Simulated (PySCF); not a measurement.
Gas-phase reaction: 3 Ge(OH)4 = Ge3H8 + 5 O2 + 2 H2O

Computed with PySCF and rigid-rotor harmonic-oscillator thermochemistry at 1 bar. † marks an energy on the PBE0/def2-TZVP geometry and frequencies; other levels use their own. MP2 freezes the core. 6-31G* has spherical d functions here. Open shells (unrestricted): O2 (multiplicity 3); the rest are closed-shell singlets. B3LYP is the form with VWN-RPA correlation. Ge: all electrons, no relativistic terms. Ge(OH)4: computed as isolated molecules; such fragments, hydroxides, amides, oligomers or adducts are transient or little studied in the gas. MP2 isn't extrapolated to the basis-set limit.

```tsv
level	ΔH°(298 K), kJ
B3LYP/6-31G*	___
BLYP/def2-TZVP†	2350
HF/def2-TZVP†	2368
MP2/def2-SVP†	2597
PBE/def2-TZVP†	___
PBE0/def2-QZVP†	2541
PBE0/def2-TZVP	2496
LDA/def2-TZVP†	2742
ωB97M-V/def2-TZVP†	___
ωB97X-V/def2-TZVP†	___
```

**Question.** What belongs in the gaps?

**Answer.** 
- B3LYP/6-31G*, ΔH°(298 K), kJ: 2243
- PBE/def2-TZVP†, ΔH°(298 K), kJ: 2397
- ωB97M-V/def2-TZVP†, ΔH°(298 K), kJ: 2647
- ωB97X-V/def2-TZVP†, ΔH°(298 K), kJ: 2560
